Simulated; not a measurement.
Consider the formation energy of SrNbO3 (cubic perovskite, Pm-3m) from the elements. Reaction: Nb (bcc) + Sr (fcc) + 3/2 O2 (gas) → SrNbO3 (cubic perovskite). A negative value means that the right-hand side lies lower. The value is per atom of the solid.

SrNbO3 (cubic perovskite, Pm-3m), 5 atoms in the cell; this is a cell whose start was taken from, or built on, an entry of a structure database, and that this text hasn't matched to a measured one; spin state with PBE: run without spin, k-point mesh 8×8×8 on the run's own vectors.
```
CELL_PARAMETERS angstrom
      4.06239     0.00000     0.00000
      0.00000     4.06239     0.00000
      0.00000     0.00000     4.06239
ATOMIC_POSITIONS crystal
  Sr 0.50000 0.50000 0.50000
  Nb 0.00000 0.00000 0.00000
  O  0.00000 0.50000 0.00000
  O  0.50000 0.00000 0.00000
  O  0.00000 0.00000 0.50000
```

Nb (bcc, Im-3m), 1 atom in the cell; spin state with PBE: run without spin, k-point mesh 26×26×26 on the run's own vectors. Conventional cell: a = b = c = 3.3115 Å, α = β = γ = 90.00°.

Sr (fcc, Fm-3m), 1 atom in the cell, k-point mesh 18×18×18 on the run's own vectors. Conventional cell: a = b = c = 6.0386 Å, α = β = γ = 90.00°.

An isolated O2 molecule (triplet) in a box of 11 × 11 × 13 Å.

Computed with an electronic-structure code (plane waves, PAW), its PAW set soft_1, cutoff 500 eV. The structures are at rest with PBE; other levels are single points on them. Neutral cells; Fermi-Dirac smearing of at most 0.10 eV in the solids, energies taken to zero width. The lattices are those relaxed with PBE, so at other levels the solids can be strained. A dispersion term (D3(BJ), or D4 for r2SCAN) was computed beside these levels and is taken off wherever the name lacks it. Space groups of crystals are read within 0.01 Å. Nuclei at rest; no vibrational terms. Cells are local rest points, mostly with their start's symmetry. No Hubbard U is applied.

Problem. What value does r2SCAN give?

Solution. -3.09 eV/atom, for Nb (bcc) + Sr (fcc) + 3/2 O2 (gas) → SrNbO3 (cubic perovskite).

The program is an electronic-structure code.
